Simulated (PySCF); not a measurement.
Gas-phase reaction: As2 + 2 H2 → 2 AsH2

Computed with PySCF and rigid-rotor harmonic-oscillator thermochemistry at 1 bar. † marks an energy on the PBE0/def2-TZVP geometry and frequencies; other levels use their own. MP2 freezes the core. Open shells (unrestricted): AsH2 (multiplicity 2); the rest are closed-shell singlets. As: all electrons, no relativistic terms. AsH2: computed as isolated molecules; such fragments, hydroxides, amides, oligomers or adducts are transient or little studied in the gas. MP2 isn't extrapolated to the basis-set limit; its ΔH°(298 K) is 129.2 kJ in def2-SVP and 149.2 kJ in def2-TZVPP. The harmonic model lacks anharmonicity and excited electronic states, which grow with temperature; levels with a mode under 35 cm⁻¹ are left out.

```json
[
 {"level": "BLYP/def2-TZVP†", "ΔE electronic, kJ": "129", "ΔH°(298 K), kJ": "132", "ΔS°(298 K), J/K": "-51", "ΔG°(1000 K), kJ": "191"},
 {"level": "M06-2X/def2-TZVP†", "ΔE electronic, kJ": "82", "ΔH°(298 K), kJ": "85", "ΔS°(298 K), J/K": "-51", "ΔG°(1000 K), kJ": "144"},
 {"level": "MP2/def2-SVP†", "ΔE electronic, kJ": "127", "ΔH°(298 K), kJ": "129", "ΔS°(298 K), J/K": "-51", "ΔG°(1000 K), kJ": "188"},
 {"level": "MP2/def2-TZVPP†", "ΔE electronic, kJ": "147", "ΔH°(298 K), kJ": "149", "ΔS°(298 K), J/K": "-51", "ΔG°(1000 K), kJ": "209"},
 {"level": "PBE/def2-SVP", "ΔE electronic, kJ": "94", "ΔH°(298 K), kJ": "95", "ΔS°(298 K), J/K": "-51", "ΔG°(1000 K), kJ": "155"},
 {"level": "PBE0/def2-SVP†", "ΔE electronic, kJ": "61", "ΔH°(298 K), kJ": "63", "ΔS°(298 K), J/K": "-51", "ΔG°(1000 K), kJ": "122"},
 {"level": "ωB97M-V/def2-TZVP†", "ΔE electronic, kJ": "81", "ΔH°(298 K), kJ": "83", "ΔS°(298 K), J/K": "-51", "ΔG°(1000 K), kJ": "142"}
]
```
ΔH° is lowest at PBE0/def2-SVP† and highest at MP2/def2-TZVPP†. No reference value is set beside these.
